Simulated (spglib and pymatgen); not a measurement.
# LiGaI₄ structure problem

Space group P2₁/c (No. 14); a = 8.115 Å, b = 7.563 Å, c = 14.938 Å, α = γ = 90.00°, β = 92.73°

```csv
atom,site,symmetry,x,y,z
Li,4e,1,0.1496,0.0061,0.3812
Ga,4e,1,0.2944,0.3273,0.0997
I,4e,1,0.0629,0.1800,0.1869
I,4e,1,0.3092,0.3212,0.4466
I,4e,1,0.1890,0.6463,0.0682
I,4e,1,0.5661,0.3166,0.1921
```

**Question.** With the formal charges Li +1, Ga +3, I -1, give the electrostatic site potentials and the Ewald energy per formula unit.

**Answer.** Ewald energy -51.45 eV per LiGaI4 (-4964 kJ/mol). Potentials: Li (4e) -7.27 V, Ga (4e) -19.73 V, I (4e at 0.063, 0.180, 0.187) 8.52 V, I (4e at 0.309, 0.321, 0.447) 9.14 V, I (4e at 0.189, 0.646, 0.068) 9.92 V, I (4e at 0.566, 0.317, 0.192) 8.86 V (zero of potential: the cell average). This is the point-charge term alone, without repulsion, polarisation or covalency.

Structure: Materials Project mp-567967, relaxed with DFT. (spglib and pymatgen; tolerance 0.01 Å.)
